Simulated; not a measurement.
Isomer energy: PBE against PBE0 for 9 period-3 main-group open-shell species (kcal/mol; each level at its own relaxed geometries; where no basis is named, def2-TZVP; DFT functionals carry a dispersion term only where D3 is named).

| species | quantity | PBE |
|---|---|---|
| C4H9Si (SMILES C=C[Si](C)C), doublet | bonds 2 C–C, 8 C–H, 2 C–Si, 1 H–Si (Cs) above bonds 1 C–C, 9 C–H, 3 C–Si (C1) | 24.0 |
| C3H9Si (SMILES [CH2][SiH](C)C), doublet | CC(C)[SiH2] (C1) above [CH2][SiH](C)C (Cs) | 9.9 |
| [isotetrasilane]+, doublet | bonds 11 H–Si, 2 Si–Si (Cs) above bonds 10 H–Si, 3 Si–Si (C1) | 5.0 |
| Al(Me)2(OH2), doublet | bonds 2 Al–C, 1 Al–H, 1 Al–O, 5 C–H, 2 H–O (C1) above bonds 2 Al–C, 1 Al–O, 6 C–H, 2 H–O (Cs) | 16.3 |
| C4H5Si (SMILES [C]1=CC=C[SiH2]1), doublet | bonds 3 C–C, 4 C–H, 2 C–Si, 1 H–Si (Cs) above bonds 3 C–C, 3 C–H, 2 C–Si, 2 H–Si (Cs) | 12.6 |
| Al(Me)2(NH3), doublet | bonds 1 Al–C, 3 Al–H, 1 C–C, 3 C–H, 1 C–N, 3 H–N (Cs) above bonds 2 Al–C, 1 Al–N, 6 C–H, 3 H–N (Cs) | 68.9 |
| C3H9OSi (SMILES CO[Si](C)C), doublet | CO[C](C)[SiH3] (C1) above CO[Si](C)C (C1) | 48.3 |
| CH7Si2 (SMILES [SiH2]C[SiH3]), doublet | [CH2][SiH2][SiH3] (Cs) above [SiH2]C[SiH3] (C1) | 9.7 |
| C2H7OSi (SMILES C[Si](C)O), doublet | C[C](O)[SiH3] (Cs) above C[Si](C)O (C1) | 51.3 |

In which direction, and by how much, should these PBE values differ from PBE0?

Over these rows PBE lies above PBE0 in 2 and below it in 7. Mean signed difference -0.62 kcal/mol (median -0.86), mean absolute 1.09 kcal/mol. Range: -2.3 (C4H5Si (SMILES [C]1=CC=C[SiH2]1), doublet) to +1.8 (Al(Me)2(OH2), doublet); nearest: CH7Si2 (SMILES [SiH2]C[SiH3]), doublet.

| species | quantity | PBE | PBE0 | PBE − PBE0 |
|---|---|---|---|---|
| C4H5Si (SMILES [C]1=CC=C[SiH2]1), doublet | bonds 3 C–C, 4 C–H, 2 C–Si, 1 H–Si (Cs) above bonds 3 C–C, 3 C–H, 2 C–Si, 2 H–Si (Cs) | 12.6 | 14.8 | -2.3 |
| C3H9Si (SMILES [CH2][SiH](C)C), doublet | CC(C)[SiH2] (C1) above [CH2][SiH](C)C (Cs) | 9.9 | 11.3 | -1.5 |
| C4H9Si (SMILES C=C[Si](C)C), doublet | bonds 2 C–C, 8 C–H, 2 C–Si, 1 H–Si (Cs) above bonds 1 C–C, 9 C–H, 3 C–Si (C1) | 24.0 | 25.2 | -1.2 |
| C3H9OSi (SMILES CO[Si](C)C), doublet | CO[C](C)[SiH3] (C1) above CO[Si](C)C (C1) | 48.3 | 49.4 | -1.1 |
| C2H7OSi (SMILES C[Si](C)O), doublet | C[C](O)[SiH3] (Cs) above C[Si](C)O (C1) | 51.3 | 52.2 | -0.9 |
| Al(Me)2(NH3), doublet | bonds 1 Al–C, 3 Al–H, 1 C–C, 3 C–H, 1 C–N, 3 H–N (Cs) above bonds 2 Al–C, 1 Al–N, 6 C–H, 3 H–N (Cs) | 68.9 | 69.7 | -0.8 |
| CH7Si2 (SMILES [SiH2]C[SiH3]), doublet | [CH2][SiH2][SiH3] (Cs) above [SiH2]C[SiH3] (C1) | 9.7 | 9.8 | -0.1 |
| [isotetrasilane]+, doublet | bonds 11 H–Si, 2 Si–Si (Cs) above bonds 10 H–Si, 3 Si–Si (C1) | 5.0 | 4.7 | +0.3 |
| Al(Me)2(OH2), doublet | bonds 2 Al–C, 1 Al–H, 1 Al–O, 5 C–H, 2 H–O (C1) above bonds 2 Al–C, 1 Al–O, 6 C–H, 2 H–O (Cs) | 16.3 | 14.5 | +1.8 |

Energies are electronic, between relaxed structures, without zero-point terms. PBE0 is itself an approximate functional, so these are differences between two approximations. How the rows were picked: each rests on the lowest structure that PBE0 found for a species, and only if it has the bonds drawn (isomer and cluster sets apart). 13 such values of this class stand on points that pass the checks (modes over 15 cm⁻¹, clear bonding, no singlet with degenerate open orbitals and, where defined, T1 under 0.022 for singlets or 0.03 for open shells and <S²> within 0.1 of the pure value); species with a large T1 in CCSD(T) are not taken. For 9 of them PBE reaches like points (same bonds, angles within 12°, torsions within 30°, angle sums at three-coordinate atoms within 8°; open shells and d metals also within 0.045 Å and 12 % in the top mode, and no diatomic both longer by over 0.015 Å and stiffer by over 3 % at one level) that pass too; the other 4 are left out, so the spread may be understated. All of them are shown. Differences are taken before rounding.
